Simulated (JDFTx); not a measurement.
CaHg2(1 0 -1 0) slab cut from bulk CaHg2 (space group P6/mmm, indices of the conventional cell, lattice of the Materials Project entry mp-11287, not re-optimised): 4 atoms in 4 planes, a 1x1 cell of 17.73 Å² (|a| = 3.582, |b| = 4.950 Å), 4.3 Å between the outermost planes, Ca outermost, slab composition Ca2Hg2, cell height 20.3 Å, 6×4×1 k mesh, Fermi smearing 0.01 Ha, no spin polarisation. Whether this polymorph is the ambient one wasn't checked.

Level of theory: PBE, GBRV ultrasoft potentials, plane waves to 20/100 Ha; code: JDFTx (a modified build). Vacuum. The outer atoms relax from bulk positions, keeping the cell's symmetry; the lattice is not PBE's own optimum in this code, and that strain can shift the moves by a few hundredths of an ångström. Input:

```
lattice \
  6.7686210332 0.0000000000 0.0000000000 \
  0.0000000000 9.3542387654 0.0000000000 \
  0.0000000000 0.0000000000 38.3614403299
coords-type Lattice
ion Ca 0.0000000000 0.2727066700 -0.1055879070 1
ion Ca 0.0000000000 0.7727066700 0.1055879070 1
ion Hg 0.5000000000 0.7727066700 -0.0351959690 0
ion Hg 0.5000000000 0.2727066700 0.0351959690 0
ion-species pseudo/ca_pbe_v1.upf
ion-species pseudo/hg_pbe_v1.upf
elec-cutoff 20 100
elec-ex-corr gga-PBE
coulomb-interaction Slab 001
coulomb-truncation-embed 0 0 0
kpoint-folding 6 4 1
elec-smearing Fermi 0.01
lcao-params 10
elec-n-bands 32
electronic-scf nIterations 100 energyDiffThreshold 1e-07
ionic-minimize nIterations 10 energyDiffThreshold 1e-5 knormThreshold 4e-4
dump-name vac.$VAR
dump End State Ecomponents EigStats BandEigs Forces ElecDensity IonicPositions Fillings Kpoints Dtot
```

### Question
How far do the free atoms of the upper face move along the normal, and how much energy is released?

### Answer
Ca (atom 2) -0.25 Å (positive: outward). The free energy falls by 0.108 eV per cell, 49 mJ/m².
